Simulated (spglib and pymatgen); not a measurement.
**TmGa4Ni: a form to analyse**

Space group Cmcm (No. 63); a = 4.040 Å, b = 14.970 Å, c = 6.508 Å, α = 90.00°, β = 90.00°, γ = 90.00°

```csv
atom,site,symmetry,x,y,z
Tm,4c,m2m,0.0000,0.1211,0.7500
Ga,4b,2/m..,0.0000,0.5000,0.0000
Ga,4c,m2m,0.0000,0.0695,0.2500
Ga,8f,m..,0.0000,0.6850,0.0513
Ni,4c,m2m,0.0000,0.2244,0.2500
```

Which lines does a powder of this crystal give with Cu Kα radiation (λ = 1.54184 Å)?

Simulated powder pattern, Cu Kα, λ = 1.54184 Å (kinematic, ideal powder, no thermal factors, no anomalous dispersion; the 30 strongest lines at most, above 1 %, up to 2θ = 90°):

```csv
2θ (°),d (Å),I/Imax (%),hkl
18.06,4.911,8.2,(021)
22.80,3.900,7.0,(110)
26.64,3.346,8.5,(111)
27.41,3.254,6.8,(002)
31.64,2.828,14,(131)
35.94,2.499,100,(112)
36.60,2.455,18,(042)
37.39,2.405,49,(150)
38.65,2.330,33,(061)
39.90,2.259,19,(132)
39.96,2.256,39,(151)
43.43,2.083,9.6,(023)
44.87,2.020,36,(200)
45.83,1.980,20,(062)
51.18,1.785,8.8,(133)
56.57,1.627,12,(004)
57.18,1.611,6.1,(153)
59.23,1.560,9.1,(242)
60.68,1.526,18,(261)
64.22,1.450,6.1,(223)
65.50,1.425,9.3,(173)
66.08,1.414,13,(262)
69.79,1.348,8.0,(154)
73.42,1.290,7.3,(1 11 0)
74.95,1.267,9.8,(204)
75.09,1.265,5.5,(1 11 1)
75.82,1.255,6.1,(193)
76.88,1.240,11,(312)
77.76,1.228,5.6,(350)
84.67,1.145,6.0,(155)
```

Coordinates from mp-1095433 of the Materials Project (computed, not measured). Analysis: spglib and pymatgen, 0.01 Å.
